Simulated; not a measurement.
A self-consistent single point of Mo (Im-3m, 1 atom in the cell) with the unnamed code.

Method of the run: LDA (PW92), PAW files made with PBE (plane waves; the unnamed code).

The change in words: lattice scaled by 0.98; kpoints.mp_grid.grid: 15 15 15 → 29 29 29; scf.occupations.width: 0.0073 Ry → 0.0037 Ry. Reference geometry:
```
CELL_PARAMETERS angstrom
     -1.56713     1.56713     1.56713
      1.56713    -1.56713     1.56713
      1.56713     1.56713    -1.56713
ATOMIC_POSITIONS crystal
  Mo 0.00000 0.00000 0.00000
```

Reference input (self-consistent single point, DFT, LDA (PW92), plane waves, PAW files made with PBE): basis.ecutwfc = 30.9 Ry; kpoints.mp_grid.grid = 15 15 15; hamiltonian.xc = lda; hamiltonian.pseudopotentials = {kind: paw} (the program's default PAW files); scf.occupations.method = fermi_dirac; scf.occupations.width = 0.0073 Ry. This run's input differs from it in these lines:

Input for the unnamed code:
```diff
@@ -3,5 +3,5 @@
   lattice:
-    - [-1.567125, 1.567125, 1.567125]
-    - [1.567125, -1.567125, 1.567125]
-    - [1.567125, 1.567125, -1.567125]
+    - [-1.535782, 1.535782, 1.535782]
+    - [1.535782, -1.535782, 1.535782]
+    - [1.535782, 1.535782, -1.535782]
   atoms:
@@ -12,3 +12,3 @@
   mp_grid:
-    grid: [15, 15, 15]
+    grid: [29, 29, 29]
 hamiltonian:
@@ -21,3 +21,3 @@
     method: fermi_dirac
-    width: 0.0073 Ry
+    width: 0.0037 Ry
 output:
```

Output (repeated stretches shortened):

```
SCF iter   1: F=—  HF=-4843.509579 eV  |F-HF|=—  |Δ(HF+E_count)|=         —  Δρ=1.09e-1  dr2=1.59e0  ethr=3.10e-3  ⟨swp⟩=5.1  Hψ=43015  notcnv=0
all-band conjugate gradients solve this SCF's bands
preconditioner: auto → none
SCF iter   2: F=—  HF=-4842.883937 eV  |F-HF|=—  |Δ(HF+E_count)|=   6.26e-1  Δρ=3.36e-2  dr2=5.48e-2  ethr=3.10e-3  ⟨swp⟩=2.5  Hψ=19769  notcnv=0  defer=28
SCF iter   3: F=—  HF=-4842.869322 eV  |F-HF|=—  |Δ(HF+E_count)|=   1.46e-2  Δρ=1.31e-2  dr2=7.81e-3  ethr=3.92e-4  ⟨swp⟩=1.5  Hψ=8359  notcnv=0  defer=28
SCF iter   4: F=—  HF=-4842.867211 eV  |F-HF|=—  |Δ(HF+E_count)|=   2.11e-3  Δρ=3.67e-4  dr2=4.82e-6  ethr=5.58e-5  ⟨swp⟩=1.5  Hψ=9097  notcnv=0  defer=28
SCF iter   5: F=—  HF=-4842.867225 eV  |F-HF|=—  |Δ(HF+E_count)|=   1.42e-5  Δρ=4.15e-5  dr2=6.40e-8  ethr=7.14e-10  ⟨swp⟩=7.1  Hψ=42162  notcnv=0
SCF iter   6: F=-4842.867225 eV  HF=-4842.867225 eV  |F-HF|=1.76e-9  |Δ(HF+E_count)|=   2.39e-8  Δρ=6.16e-6  dr2=2.71e-9  ethr=4.57e-10  ⟨swp⟩=2.8  Hψ=24343  notcnv=0
SCF 1 converged in 6 iterations: F = -4842.867225 eV  dr2 = 2.71e-9
Free energy (F): -4842.867225 eV
Internal energy: -4842.861305 eV  (E = F + TS)
E sigma→0 (E₀):  -4842.864265 eV
Entropy (-TS):   -0.005920 eV (-5.920 meV/atom)
Fermi energy:    22.728317 eV
--- Forces (eV/Å), atoms counted from 1 ---
  atom   1  Mo     0.00000000    -0.00000000    -0.00000000
--- Stress (GPa, compression-positive) ---
       12.399053      -0.000000       0.000000
        0.000000      12.399053      -0.000000
        0.000000       0.000000      12.399053
  P = ⅓ Tr σ = 12.3991 GPa (123.991 kbar)
  The stress holds the Pulay correction. Without it, at fixed plane waves, as pw.x and ABINIT print it: P = 12.3943 GPa
```

The run converged in 6 iterations. Against the reference run the free energy rises by 21.4 meV/atom and the pressure goes from -5.83 to 12.40 GPa.

The starting cell has typed, rounded lattice constants, without a prior relaxation at this level. Its lattice was rescaled by up to half a per cent. For this run, on top of that: lattice scaled by 0.98. Spin polarisation is off. With a pressure of about 12 GPa the cell is away from its equilibrium volume at this level. The unnamed code's pressure includes its estimate of the finite-basis (Pulay) stress.
